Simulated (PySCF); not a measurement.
Gas-phase reaction: 2 NbCl5 + 2 ClO = 2 NbOCl3 + 3 Cl2

Method: PySCF energies (xtb for GFN2) plus ideal-gas RRHO corrections (1 bar). † marks an energy on the PBE0/def2-TZVP geometry and frequencies; other levels use their own. Open shells (unrestricted): ClO (multiplicity 2); the rest are closed-shell singlets. GFN2 has no spin-polarisation term. Spin-orbit splitting is ignored; it lowers the true energy and changes the entropy of ClO. B3LYP is the form with VWN-RPA correlation. Nb: scalar-relativistic def2 core potential, no spin-orbit coupling.

PBE0/def2-TZVP gives ΔH°(298 K) = -257 kJ.

Question: What do B3LYP/def2-TZVP†, PBE0/def2-QZVP†, GFN2-xTB give?

Answer: B3LYP/def2-TZVP†: -281 kJ; PBE0/def2-QZVP†: -258 kJ; GFN2-xTB: -133 kJ. For scale, ΔH°(298 K) is -257 kJ at this level, -289 kJ at ωB97M-V/def2-TZVP†, and runs from -301 to -133 kJ over the 13 levels computed († marks an energy on the PBE0/def2-TZVP geometry).
